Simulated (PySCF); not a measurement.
Gas-phase reaction: H3SiGeH3 + 5 H2 + 3 SiCl ⇌ GeCl3 + 4 SiH4

Computed with PySCF (xtb for GFN2) and rigid-rotor harmonic-oscillator thermochemistry at 1 bar. † marks an energy on the PBE0/def2-TZVP geometry and frequencies; other levels use their own. CCSD(T) freezes the core. Open shells (unrestricted): SiCl (multiplicity 2, electronic degeneracy 4), GeCl3 (multiplicity 2); the rest are closed-shell singlets. GFN2 has no spin-polarisation term. Spin-orbit splitting is ignored; it lowers the true energy and changes the entropy of SiCl. Ge: all electrons, no relativistic terms. GeCl3: computed as isolated molecules; such fragments, hydroxides, amides, oligomers or adducts are transient or little studied in the gas. CCSD(T) isn't extrapolated to the basis-set limit. The harmonic model lacks anharmonicity and excited electronic states, which grow with temperature; levels with a mode under 35 cm⁻¹ are left out. Internal rotation in H3SiGeH3 is treated as a harmonic vibration of one conformer, which makes the entropy rough.

ΔH° and ΔS° at 298 K: CCSD(T)/def2-SVP† -699 kJ, -506 J/K; GFN2-xTB -1139 kJ, -510 J/K; HF/def2-TZVP† -682 kJ, -506 J/K; M06-2X/def2-TZVP† -697 kJ, -506 J/K.

### Question
With the heat capacities included, give log10 K (1 bar) at 600, 800, 1400, 1800, 2500 K from CCSD(T)/def2-SVP†, GFN2-xTB, HF/def2-TZVP†, M06-2X/def2-TZVP†.

### Answer
| T (K) | CCSD(T)/def2-SVP† | GFN2-xTB | HF/def2-TZVP† | M06-2X/def2-TZVP† |
|---|---|---|---|---|
| 600 | 33.7 | 71.9 | 32.2 | 33.6 |
| 800 | 18.1 | 46.8 | 16.9 | 18.0 |
| 1400 | -2.0 | 14.5 | -2.7 | -2.1 |
| 1800 | -7.9 | 5.0 | -8.4 | -7.9 |
| 2500 | -13.4 | -4.1 | -13.8 | -13.5 |
